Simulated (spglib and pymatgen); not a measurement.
```cif
data_C4Co2N14Sr12
_chemical_formula_sum 'Sr12 Co2 C4 N14'
_space_group_name_H-M_alt 'P21212'
_space_group_IT_number 18
_space_group_name_Hall 'P 2 2ab'
_cell_length_a 9.89323
_cell_length_b 14.69099
_cell_length_c 3.86988
_cell_angle_alpha 90.000
_cell_angle_beta 90.000
_cell_angle_gamma 90.000
loop_
_atom_site_label
_atom_site_type_symbol
_atom_site_symmetry_multiplicity
_atom_site_Wyckoff_symbol
_atom_site_fract_x
_atom_site_fract_y
_atom_site_fract_z
_atom_site_occupancy
Sr1 Sr 4 c 0.57160 0.11030 0.06010 1
Sr2 Sr 4 c 0.40500 0.33600 0.50620 1
Sr3 Sr 4 c 0.25370 0.05810 0.55920 1
Co1 Co 2 a 0.00000 0.00000 0.02340 1
C1 C 4 c 0.22790 0.22050 0.18370 1
N1 N 2 b 0.00000 0.50000 0.43580 1
N2 N 4 c 0.83340 0.05350 0.02860 1
N3 N 4 c 0.33120 0.19370 0.03040 1
N4 N 4 c 0.13370 0.24880 0.36520 1
```

### Question
List the strongest reflections for Cu Kα radiation (λ = 1.54184 Å).

### Answer
Simulated powder pattern, Cu Kα, λ = 1.54184 Å (kinematic, ideal powder, no thermal factors, no anomalous dispersion; the 30 strongest lines at most, above 1 %, up to 2θ = 90°):

| 2θ (°) | d (Å) | I/Imax (%) | hkl |
|---|---|---|---|
| 12.05 | 7.345 | 22 | (020) |
| 25.45 | 3.500 | 14 | (111) |
| 25.88 | 3.443 | 18 | (140) |
| 27.57 | 3.236 | 9.4 | (121) |
| 29.30 | 3.048 | 23 | (201) |
| 29.70 | 3.008 | 97 | (320) |
| 29.94 | 2.984 | 38 | (211) |
| 30.80 | 2.903 | 100 | (131) |
| 31.77 | 2.817 | 26 | (150) |
| 31.79 | 2.815 | 43 | (221) |
| 34.67 | 2.588 | 12 | (231) |
| 34.88 | 2.572 | 70 | (141) |
| 37.85 | 2.377 | 14 | (160) |
| 38.40 | 2.344 | 17 | (420) |
| 39.57 | 2.277 | 8.8 | (151) |
| 42.75 | 2.115 | 18 | (251) |
| 43.88 | 2.063 | 19 | (411) |
| 45.23 | 2.005 | 9.0 | (421) |
| 46.96 | 1.935 | 19 | (002) |
| 47.03 | 1.932 | 15 | (270) |
| 52.19 | 1.753 | 12 | (361) |
| 52.30 | 1.749 | 14 | (511) |
| 53.21 | 1.722 | 9.4 | (280) |
| 53.49 | 1.713 | 8.1 | (521) |
| 55.38 | 1.659 | 9.8 | (081) |
| 56.55 | 1.627 | 20 | (322) |
| 57.81 | 1.595 | 8.1 | (152) |
| 58.13 | 1.587 | 11 | (461) |
| 62.69 | 1.482 | 11 | (381) |
| 68.29 | 1.373 | 8.8 | (0 10 1) |

Coordinates from mp-721246 of the Materials Project (computed, not measured). Worked out with spglib and pymatgen to 0.01 Å.
